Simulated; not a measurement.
Related cells compared by their Bader charge of O.

Cell A: a slab of TiN (rock salt, Fm-3m) cut along (100), 65 atoms, square cell of 8.49 Å (72.1 Å²), symmetry P4mm, 8.6 Å thick under 16 Å of vacuum, in-plane vectors held at the crystal's; planes from bottom to top: Ti8N8 × 3 | Ti7N8 | Ti | O, its two faces unlike (dipole correction applied); added, foreign or displaced atoms, above the top plane: O bound to 1 Ti at 1.64 Å; partly filled levels (a metallic host or states in the gap) with PBE; spin state with PBE: run without spin, k-point mesh 3×3×1.
```
CELL_PARAMETERS angstrom
      8.49406     0.00000     0.00000
      0.00000     8.49406     0.00000
      0.00000     0.00000    24.27153
ATOMIC_POSITIONS crystal
  N  0.74929 0.50000 0.41562
  N  0.75039 0.75039 0.32792
  N  0.75252 0.50000 0.59151
  N  0.74951 0.74951 0.50545
  Ti 0.74936 0.74936 0.41948
  Ti 0.74900 0.50000 0.33479
  Ti 0.75020 0.75020 0.58592
  Ti 0.74174 0.50000 0.50235
  N  0.74981 0.00000 0.41545
  N  0.75039 0.24961 0.32792
  N  0.74914 0.00000 0.59289
  N  0.74951 0.25049 0.50545
  Ti 0.74936 0.25064 0.41948
  Ti 0.74943 0.00000 0.33524
  Ti 0.75020 0.24980 0.58592
  Ti 0.74894 0.00000 0.50191
  N  0.50000 0.25071 0.41562
  N  0.50000 0.50000 0.32494
  N  0.50000 0.24748 0.59151
  N  0.50000 0.50000 0.50414
  Ti 0.50000 0.50000 0.41529
  Ti 0.50000 0.25100 0.33479
  Ti 0.50000 0.50000 0.61256
  Ti 0.50000 0.25826 0.50235
  N  0.50000 0.74929 0.41562
  N  0.50000 0.00000 0.32755
  N  0.50000 0.75252 0.59151
  N  0.50000 0.00000 0.50574
  Ti 0.50000 0.00000 0.41818
  Ti 0.50000 0.74900 0.33479
  Ti 0.50000 0.00000 0.58591
  Ti 0.50000 0.74174 0.50235
  N  0.25071 0.50000 0.41562
  N  0.24961 0.75039 0.32792
  N  0.24748 0.50000 0.59151
  N  0.25049 0.74951 0.50545
  Ti 0.25064 0.74936 0.41948
  Ti 0.25100 0.50000 0.33479
  Ti 0.24980 0.75020 0.58592
  Ti 0.25826 0.50000 0.50235
  N  0.25019 0.00000 0.41545
  N  0.24961 0.24961 0.32792
  N  0.25086 0.00000 0.59289
  N  0.25049 0.25049 0.50545
  Ti 0.25064 0.25064 0.41948
  Ti 0.25057 0.00000 0.33524
  Ti 0.24980 0.24980 0.58592
  Ti 0.25106 0.00000 0.50191
  N  0.00000 0.25019 0.41545
  N  0.00000 0.50000 0.32755
  N  0.00000 0.25086 0.59289
  N  0.00000 0.50000 0.50574
  Ti 0.00000 0.50000 0.41818
  Ti 0.00000 0.25057 0.33524
  Ti 0.00000 0.50000 0.58591
  Ti 0.00000 0.25106 0.50191
  N  0.00000 0.74981 0.41545
  N  0.00000 0.00000 0.32777
  N  0.00000 0.74914 0.59289
  N  0.00000 0.00000 0.50563
  Ti 0.00000 0.00000 0.41906
  Ti 0.00000 0.74943 0.33524
  Ti 0.00000 0.00000 0.58552
  Ti 0.00000 0.74894 0.50191
  O  0.50000 0.50000 0.68029
```

Cell B: a slab of TiN (rock salt, Fm-3m) cut along (100), 73 atoms, square cell of 8.49 Å (72.1 Å²), symmetry P1, 9.8 Å thick under 17 Å of vacuum, in-plane vectors held at the crystal's; planes from bottom to top: Ti8N8 × 4 | O8 | O, its two faces unlike (dipole correction applied); added, foreign or displaced atoms, above the top plane and within the planes: two times TiO bound through Ti to 4 N at 2.19–2.23 Å; O2 bound through O to 1 Ti at 2.24 Å; five times O bound to 1 Ti at 1.61 Å; partly filled levels (a metallic host or states in the gap) with PBE; spin state with PBE: parallel moments, net moment 2.0 μB a cell, k-point mesh 3×3×1.
```
CELL_PARAMETERS angstrom
      8.49406     0.00000     0.00000
      0.00000     8.49406     0.00000
      0.00000     0.00000    26.35437
ATOMIC_POSITIONS crystal
  N  0.75085 0.50009 0.38225
  N  0.75070 0.75237 0.29861
  N  0.74344 0.50009 0.54102
  N  0.75243 0.75412 0.45983
  Ti 0.74953 0.74409 0.38075
  Ti 0.75042 0.50010 0.30525
  Ti 0.74777 0.74788 0.56455
  Ti 0.75446 0.50007 0.46341
  N  0.75067 0.00010 0.37763
  N  0.75069 0.24782 0.29862
  N  0.74974 0.00006 0.54209
  N  0.75244 0.24605 0.45984
  Ti 0.74953 0.25610 0.38075
  Ti 0.74976 0.00009 0.30340
  Ti 0.74787 0.25222 0.56450
  Ti 0.75173 0.00009 0.47067
  N  0.50024 0.24947 0.38096
  N  0.49889 0.50009 0.29892
  N  0.50113 0.25635 0.54044
  N  0.49894 0.50011 0.46408
  Ti 0.50569 0.50013 0.38191
  Ti 0.49871 0.25069 0.30487
  Ti 0.50546 0.50010 0.54310
  Ti 0.50063 0.24543 0.46486
  N  0.50024 0.75073 0.38096
  N  0.50266 0.00010 0.29795
  N  0.50111 0.74388 0.54045
  N  0.50261 0.00010 0.46082
  Ti 0.49271 0.00007 0.38000
  Ti 0.49870 0.74950 0.30487
  Ti 0.49908 0.00013 0.56007
  Ti 0.50063 0.75473 0.46484
  N  0.24980 0.50009 0.37948
  N  0.24983 0.74790 0.29814
  N  0.25647 0.50012 0.54045
  N  0.24815 0.74953 0.46018
  Ti 0.25118 0.75719 0.38045
  Ti 0.25080 0.50008 0.30452
  Ti 0.25393 0.74730 0.56312
  Ti 0.24486 0.50006 0.46667
  N  0.24978 0.00009 0.38213
  N  0.24984 0.25229 0.29814
  N  0.25122 0.00012 0.54113
  N  0.24815 0.25065 0.46017
  Ti 0.25118 0.24300 0.38044
  Ti 0.25075 0.00010 0.30418
  Ti 0.25401 0.25299 0.56331
  Ti 0.24891 0.00013 0.46813
  N  0.00005 0.24974 0.37932
  N  0.00253 0.50009 0.29810
  N  0.00014 0.25102 0.54161
  N  0.00212 0.50007 0.46081
  Ti 0.99419 0.50011 0.38007
  Ti 0.00155 0.25036 0.30370
  Ti 0.99906 0.50015 0.56050
  Ti 0.00022 0.24877 0.46968
  N  0.00005 0.75045 0.37933
  N  0.99720 0.00010 0.29827
  N  0.00009 0.74923 0.54158
  N  0.99841 0.00011 0.46062
  Ti 0.00736 0.00008 0.37975
  Ti 0.00156 0.74983 0.30370
  Ti 0.00220 0.00007 0.56198
  Ti 0.00020 0.75142 0.46965
  O  0.73689 0.74055 0.62529
  O  0.73760 0.26002 0.62525
  O  0.51288 0.49855 0.62810
  O  0.49752 0.00075 0.62109
  O  0.26040 0.73719 0.62395
  O  0.26025 0.26392 0.62412
  O  0.99576 0.50056 0.62148
  O  0.00007 0.00024 0.62298
  O  0.44782 0.50734 0.66872
```

Plane-wave PAW calculations with the program, its default PAW set, cutoff 420 eV. The structures are at rest with PBE, within the held lattices. Neutral cells; Fermi-Dirac smearing of at most 0.05 eV in the solids, energies taken to zero width. Larger cells are relaxed from a start prepared with the learned potential CHGNet, on a coarser mesh till forces fall under 0.03 eV/Å, which some starts already meet. No structure search was made; lower ones may exist. Spin states are those reached from the starting moments, not proven ground states. No correction for cell size. A dispersion term ran beside these levels; it doesn't touch the electrons. Electrons of density maxima off the nuclei are shared among the atoms. Mean over the atoms, with the range where they differ; positive means electrons lost.

Task: Give the Bader charge of O (e) at the level PBE, cell by cell.

Result: 
```tsv
cell	PBE
A	-0.91
B	-0.55 (-0.73 to 0.19)
```

With PBE the value of B exceeds that of A by 0.36 e.
